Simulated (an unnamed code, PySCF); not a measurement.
Reaction (SMILES): CC(=O)O → C[C]=O + [OH] (HO) (the C-O bond at the site shown breaks; other sites are not compared here)
Structures are relaxed separately at B3LYP-D3(BJ)/def2-TZVP in the unnamed code, one conformer each, not searched for the lowest.

Quantity: bond dissociation energy (enthalpy at 298 K, with B3LYP-D3(BJ) rigid-rotor harmonic-oscillator terms from PySCF), in kJ/mol. Correlated levels leave the core frozen unless marked. Open shells are spin-unrestricted. No spin-orbit coupling. No relativistic terms. Basis-set limits of correlation are two-point, X^-3; Hartree-Fock from the larger set. The bracket is a focal-point correction in the basis named.

| level | program | bond dissociation energy (kJ/mol) |
|---|---|---|
| PBE0/STO-3G | unnamed code | 451.5 |
| HSE06/def2-TZVPD | unnamed code | … |
| wB97X/def2-TZVPD | unnamed code | 454.2 |
| SCS-MP2/STO-3G | unnamed code | 377.1 |
| CCSD(T) with core electrons/cc-pwCVTZ | unnamed code | … |
| RI-MP2/CBS(cc-pVTZ,cc-pVQZ)+[CCSD(T)-MP2]/cc-pVTZ | unnamed code | 461.2 |

Q: What belongs in the gaps?

A: 
- HSE06/def2-TZVPD, bond dissociation energy (kJ/mol): 449.9
- CCSD(T) with core electrons/cc-pwCVTZ, bond dissociation energy (kJ/mol): 451.9
